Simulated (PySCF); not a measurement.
Gas-phase reaction: 3 Cl + 2 H + C₃H₄ (allene) → 3 CH₂Cl

Method: PySCF energies plus ideal-gas RRHO corrections (1 bar). † marks an energy on the PBE0/def2-TZVP geometry and frequencies; other levels use their own. MP2 and CCSD(T) freeze the core. 6-31G* has spherical d functions here. Open shells (unrestricted): Cl (multiplicity 2, electronic degeneracy 6), H (multiplicity 2), CH₂Cl (multiplicity 2); the rest are closed-shell singlets. Spin-orbit splitting is ignored; it lowers the true energy and changes the entropy of Cl. CH₂Cl: computed as isolated molecules; such fragments, hydroxides, amides, oligomers or adducts are transient or little studied in the gas. MP2 isn't extrapolated to the basis-set limit; its ΔH°(298 K) is -536.5 kJ in def2-SVP and -624.1 kJ in def2-TZVPP. CCSD(T) isn't extrapolated to the basis-set limit; its ΔH°(298 K) is -544.8 kJ in def2-SVP and -624.1 kJ in def2-TZVPP. The harmonic model lacks anharmonicity and excited electronic states, which grow with temperature; levels with a mode under 35 cm⁻¹ are left out. Warning, point group unlike the PBE0 one: CH₂Cl (HF/6-31G*).

ΔH° and ΔS° at 298 K: CCSD(T)/def2-SVP† -545 kJ, -237 J/K; HF/6-31G* -446 kJ, -233 J/K; HF/def2-TZVP† -461 kJ, -237 J/K; MP2/def2-SVP† -536 kJ, -237 J/K; PBE/def2-SVP -656 kJ, -232 J/K.

**Question.** With the heat capacities included, give log10 K (1 bar) at 600, 1000, 1200, 1400, 1600 K from CCSD(T)/def2-SVP†, HF/6-31G*, HF/def2-TZVP†, MP2/def2-SVP†, PBE/def2-SVP.

**Answer.** 
```
T (K)  CCSD(T)/def2-SVP†  HF/6-31G*  HF/def2-TZVP†  MP2/def2-SVP†  PBE/def2-SVP
-----  -----------------  ---------  -------------  -------------  ------------
600                 34.8       26.4           27.5           34.0          44.7
1000                15.4       10.4           11.0           14.9          21.5
1200                10.5        6.3            6.8           10.1          15.6
1400                 6.9        3.4            3.8            6.6          11.3
1600                 4.2        1.2            1.5            4.0           8.2
```
